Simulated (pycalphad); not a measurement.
All values are pycalphad results on the COST 507 light-alloy database (1999) (1 atm), not direct measurements. The data set is of 1999 and partly superseded.

Molar enthalpy of Al-42.37Sn-2.752Zn (wt.%) in equilibrium (SER reference):

| T (K) | H (kJ/mol) | phases |
|---|---|---|
| 1100 | 36.09 | liquid |
| 1050 | 34.53 | liquid |
| 1000 | 32.97 | liquid |
| 950 | 31.41 | liquid |
| 900 | 29.85 | liquid |
| 875 | 29.09 | liquid |
| 850 | 21.30 | fcc + liquid |
| 800 | 16.98 | fcc + liquid |
| 750 | 14.73 | fcc + liquid |
| 700 | 12.86 | fcc + liquid |
| 650 | 11.16 | fcc + liquid |
| 600 | 9.59 | fcc + liquid |
| 550 | 8.09 | fcc + liquid |
| 500 | 6.65 | fcc + liquid |
| 475 | 4.86 | fcc + bct (Sn) |
| 450 | 4.18 | fcc + bct (Sn) |
| 400 | 2.84 | fcc + bct (Sn) |
| 350 | 1.46 | fcc + bct (Sn) + hcp (Zn) |

Cooling from 875 K to 475 K, across the freezing range, releases 24.2 kJ/mol, or 589 J/g. The slope is 31 J/(mol K) in the liquid and 27 J/(mol K) just below the solidus, where it includes any heat of precipitation. Liquidus 873 K, solidus 489 K. Changes were sought between steps of 25 K, so a narrower field can be missed.
